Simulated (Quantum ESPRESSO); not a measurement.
Checking a run of Quantum ESPRESSO on CoO (P1, 2 atoms in the cell). The aim is a self-consistent single point with DFT, PBE, plane waves, GBRV 1.5 ultrasoft (PBE) pseudopotentials.

Cell that was meant: a = 2.9048 Å, b = 2.9048 Å, c = 2.9048 Å, α = 60.00°, β = 60.00°, γ = 60.00°.

Part of the input:

```fortran
 ibrav = 0
 nat = 2
 ntyp = 2
 ecutwfc = 7.5
 ecutrho = 60
 occupations = 'smearing'
 smearing = 'fd'
 degauss = 0.0073499
```

Output, abridged:

```
     G-vector sticks info
     --------------------
     sticks:   dense  smooth     PW     G-vecs:    dense   smooth      PW
   [... lines left out ...]
        k(    1) = (   0.0000000   0.0000000   0.0000000), wk =   0.0019531
        k(    2) = (   0.0883883   0.0883883  -0.0883883), wk =   0.0039062
        k(    3) = (   0.1767767   0.1767767  -0.1767767), wk =   0.0039062
   [... 257 lines left out ...]

     Dense  grid:      941 G-vectors     FFT dimensions: (  15,  15,  15)

     Smooth grid:      331 G-vectors     FFT dimensions: (   9,   9,   9)

     Initial potential from superposition of free atoms

     starting charge      22.0000, renormalised to      23.0000
     Self-consistent Calculation

     iteration #  1     ecut=     7.50 Ry     beta= 0.20

---- Real-time Memory Report at c_bands before calling an iterative solver
            52 MiB given to the printing process from OS
            17 MiB allocation reported by mallinfo(arena+hblkhd)
------------------

     total energy              =    -286.50526827 Ry
     estimated scf accuracy    <      64.29048109 Ry

     total magnetization       =     0.30 Bohr mag/cell
     absolute magnetization    =     0.30 Bohr mag/cell

     iteration #  2     ecut=     7.50 Ry     beta= 0.20

   [... lines left out ...]

     total magnetization       =     0.00 Bohr mag/cell
     absolute magnetization    =     0.00 Bohr mag/cell

     iteration # 26     ecut=     7.50 Ry     beta= 0.20

---- Real-time Memory Report at c_bands before calling an iterative solver
            56 MiB given to the printing process from OS
            20 MiB allocation reported by mallinfo(arena+hblkhd)
------------------

     Magnetic moment per site  (integrated on atomic sphere of radius R)
     atom   1 (R=0.272)  charge=  4.8049  magn=  0.0000
     atom   2 (R=0.272)  charge=  9.3502  magn=  0.0000
     End of self-consistent calculation

     the Fermi energy is    28.8051 ev

!    total energy              =    -258.76677838 Ry
     estimated scf accuracy    <          9.4E-12 Ry
     smearing contrib. (-TS)   =      -0.00268614 Ry
     internal energy E=F+TS    =    -258.76409224 Ry

     total magnetization       =     0.00 Bohr mag/cell
     absolute magnetization    =     0.00 Bohr mag/cell

     convergence has been achieved in  26 iterations

     Forces acting on atoms (cartesian axes, Ry/au):

     atom    1 type  1   force =    -0.02966328   -0.03389079   -0.24943524
     atom    2 type  2   force =     0.02966328    0.03389079    0.24943524

     Total force =     0.358459     Total SCF correction =     0.000051

          total   stress  (Ry/bohr**3)                   (kbar)     P=   -91307.80
  -0.62190803   0.00000840  -0.00002432       -91485.83        1.24       -3.58
   0.00000840  -0.62188494  -0.00002818            1.24   -91482.43       -4.15
  -0.00002432  -0.00002818  -0.61830043           -3.58       -4.15   -90955.13

   JOB DONE.
```

Task: Is this run sound? If not, what is wrong?

Result: The run is not sound. The fault is a basis or grid far too coarse for these potentials. Far below the cutoff that the potentials were made for, the basis cannot represent the orbitals near the nuclei, and energies, forces and above all the stress go wrong. To fix it, restore the cutoff that the potentials need and check convergence. The run converged in 26 iterations without an error; against the sound input the free energy goes up by 489 eV/atom, the pressure goes from 23.52 to -9131 GPa, the largest force goes from 0.720 to 6.517 eV/Å and the size of the net moment goes from 1.35 to 0.00 μB/atom.

The sound input it was made from differs as follows (other fixes are possible):
```diff
- ecutwfc = 7.5
- ecutrho = 60
+ ecutwfc = 50
+ ecutrho = 400
```

With that input, the run converged in 15 iterations: free energy E − TS -4499.5340 eV; Fermi level (on the code's own zero) 16.14 eV; pressure 23.52 GPa; largest force (vector length) 0.720 eV/Å; size of the cell's spin moment 2.71 μB (DFT, PBE, plane waves, GBRV 1.5 ultrasoft (PBE) pseudopotentials).

On the sound input: the starting cell was generated: these elements placed on a structure prototype, without a prior relaxation; it need not be a known phase or ordering of this composition. Its atoms were displaced at random from the sites of space group no. 225. With one magnetic atom in the cell only a parallel order is possible. With a pressure of about 24 GPa the cell is away from its equilibrium volume at this level.
